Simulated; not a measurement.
Space group Pmma (No. 51); a = 4.630 Å, b = 2.864 Å, c = 4.894 Å, α = 90.00°, β = 90.00°, γ = 90.00°

```csv
atom,site,symmetry,x,y,z
Al,2f,mm2,0.2500,0.5000,0.6612
Ti,2e,mm2,0.2500,0.0000,0.1607
```

Decompose the zone-centre vibrations into irreducible representations and say which are IR or Raman active.

Point group mmm, 4 atoms in the primitive cell, 12 modes. Γ = 2Ag + 2B2g + 2B3g + 2B1u + 2B2u + 2B3u. Acoustic: B1u + B2u + B3u. IR active: B1u + B2u + B3u. Raman active: 2Ag + 2B2g + 2B3g. Silent: none. (Labels as in phonopy's character tables, standard setting.)

Can this crystal be polar, piezoelectric or chiral, and how many independent tensor components has it?


- Point group: mmm
- Centre of inversion: yes
- Chiral (Sohncke) group: no
- Spontaneous polarisation: forbidden
- Dielectric tensor: 3 independent; non-zero ε11, ε22, ε33
- Piezoelectric tensor: all zero
- Elastic tensor: 9 independent; non-zero C11, C12, C13, C22, C23, C33, C44, C55, C66

(Cartesian frame: a along x, b in the xy plane; Voigt indices.)

The structure was relaxed: PBE, not spin-polarised, no dispersion term. These elements were put into this structure type; it need not be a real phase. By spglib and pymatgen, symprec 0.01 Å.
